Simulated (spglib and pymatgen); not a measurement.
```cif
data_Bi6Cl6O8Sr2
_chemical_formula_sum 'Sr2 Bi6 Cl6 O8'
_space_group_name_H-M_alt 'I4mm'
_space_group_IT_number 107
_space_group_name_Hall 'I 4 -2'
_cell_length_a 3.97741
_cell_length_b 3.97741
_cell_length_c 27.66454
_cell_angle_alpha 90.000
_cell_angle_beta 90.000
_cell_angle_gamma 90.000
loop_
_atom_site_label
_atom_site_type_symbol
_atom_site_symmetry_multiplicity
_atom_site_Wyckoff_symbol
_atom_site_fract_x
_atom_site_fract_y
_atom_site_fract_z
_atom_site_occupancy
Sr1 Sr 2 a 0.00000 0.00000 0.66630 1
Bi1 Bi 2 a 0.00000 0.00000 0.92930 1
Bi2 Bi 2 a 0.00000 0.00000 0.07540 1
Bi3 Bi 2 a 0.00000 0.00000 0.33820 1
Cl1 Cl 2 a 0.00000 0.00000 0.48450 1
Cl2 Cl 2 a 0.00000 0.00000 0.79500 1
Cl3 Cl 2 a 0.00000 0.00000 0.21700 1
O1 O 4 b 0.00000 0.50000 0.38590 1
O2 O 4 b 0.00000 0.50000 0.11130 1
```

How many optical modes are there at Γ, of which symmetry, and which show in IR and Raman spectra?

Point group 4mm, 11 atoms in the primitive cell, 33 modes. Γ = 9A1 + 2B1 + 11E. Acoustic: A1 + E. IR active: 8A1 + 10E. Raman active: 8A1 + 2B1 + 10E. Silent: none. (Labels as in phonopy's character tables, standard setting.)

The structure is the DFT-relaxed one (GGA, GGA+U or r2SCAN) of Materials Project entry mp-1218398. Worked out with spglib and pymatgen to 0.01 Å.
